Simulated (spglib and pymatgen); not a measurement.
## LaCuGe$_{2}$ structure problem

The cell below is in an arbitrary setting: basis, origin, orientation and order of atoms are not standard.

```
CELL_PARAMETERS angstrom
      2.19993    -8.62788     0.00000
      4.39986     0.00000     4.23078
      2.19993    -8.62788     4.23078
ATOMIC_POSITIONS crystal
  Cu 0.51009 0.28613 0.23455
  Cu 0.65193 0.64429 0.37639
  Ge 0.08293 0.21329 0.80739
  Ge 0.79092 0.50530 0.51538
  Ge 0.07909 0.71713 0.80355
  Ge 0.37110 0.42512 0.09556
  La 0.43671 0.85951 0.16117
  La 0.72531 0.07091 0.44977
```

### Question
Reduce this cell to its standard setting and name the space group.

### Answer
Orthorhombic, point group mmm, Pearson symbol oS16; the primitive cell holds 8 atoms. Sites, in one of the equivalent choices of origin:

Space group Cmcm (No. 63); a = 4.400 Å, b = 17.256 Å, c = 4.231 Å, α = β = γ = 90.00°

```tsv
atom	site	symmetry	x	y	z
La	4c	m2m	0.0000	0.1057	0.2500
Cu	4c	m2m	0.0000	0.3209	0.2500
Ge	4c	m2m	0.0000	0.4599	0.2500
Ge	4c	m2m	0.0000	0.2481	0.7500
```

Structure: Materials Project mp-1080588, relaxed with DFT. By spglib and pymatgen, symprec 0.01 Å.
